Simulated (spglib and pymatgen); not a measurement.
Simulated powder pattern, Fe Kα, λ = 1.93735 Å (kinematic, ideal powder, no thermal factors, no anomalous dispersion; the 14 strongest lines at most, above 1 %, up to 2θ = 90°):

```json
[
 {"2θ (°)": "27.96", "I/Imax (%)": "1.5"},
 {"2θ (°)": "34.42", "I/Imax (%)": "13"},
 {"2θ (°)": "39.95", "I/Imax (%)": "12"},
 {"2θ (°)": "44.91", "I/Imax (%)": "100"},
 {"2θ (°)": "49.47", "I/Imax (%)": "52"},
 {"2θ (°)": "61.66", "I/Imax (%)": "8.6"},
 {"2θ (°)": "65.39", "I/Imax (%)": "1.6"},
 {"2θ (°)": "69.02", "I/Imax (%)": "10"},
 {"2θ (°)": "76.03", "I/Imax (%)": "3.6"},
 {"2θ (°)": "79.46", "I/Imax (%)": "39"},
 {"2θ (°)": "86.20", "I/Imax (%)": "8.8"},
 {"2θ (°)": "89.55", "I/Imax (%)": "7.8"}
]
```

Pick the candidate that matches the pattern.
A. ZrSb, P2₁3 (No. 198), a = b = c = 5.6708 Å, α = β = γ = 90.00°
B. ZrGe2, Cmcm (No. 63), a = 3.8114 Å, b = 15.2274 Å, c = 3.7743 Å, α = β = γ = 90.00°
C. ZrSe2, P-3m1 (No. 164), a = b = 3.8112 Å, c = 6.3999 Å, α = β = 90.00°, γ = 120.00°
D. ZrGe, Pnma (No. 62), a = 7.0961 Å, b = 3.9151 Å, c = 5.4127 Å, α = β = γ = 90.00°

A, ZrSb, P2₁3 (No. 198), a = b = c = 5.6708 Å, α = β = γ = 90.00°

Other candidates: ZrGe2, DFT-relaxed, Materials Project mp-2430; ZrGe, DFT-relaxed, Materials Project mp-1025513; ZrSe2, DFT-relaxed, Materials Project mp-2076.

Coordinates from mp-569671 of the Materials Project (computed, not measured). Analysis: spglib and pymatgen, 0.01 Å.
